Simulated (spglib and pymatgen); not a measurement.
Space group Pnnm (No. 58); a = 5.271 Å, b = 6.300 Å, c = 3.814 Å, α = β = γ = 90.00°

| atom | site | symmetry | x | y | z |
|---|---|---|---|---|---|
| Ni | 2a | ..2/m | 0.0000 | 0.0000 | 0.0000 |
| Sb | 4g | ..m | 0.2163 | 0.3599 | 0.0000 |

Task: Describe the stacking of atomic layers parallel to (110) and the surface mesh of an ideal cut.

Result: Surface mesh 3.814 Å × 8.214 Å, angle 90.0°, area 31.33 Å². The stacking repeats (up to a lateral shift) every 4.042 Å. Layers (atoms within 0.1 Å grouped), per mesh:

| layer | height (Å) | atoms | gap to next (Å) |
|---|---|---|---|
| 1 | 0.00 | Sb | 0.62 |
| 2 | 0.62 | Sb | 1.13 |
| 3 | 1.75 | Sb | 0.58 |
| 4 | 2.33 | Ni2 | 0.58 |
| 5 | 2.91 | Sb | 1.13 |

The structure is the DFT-relaxed one (GGA, GGA+U or r2SCAN) of Materials Project entry mp-19895. By spglib and pymatgen, symprec 0.01 Å.
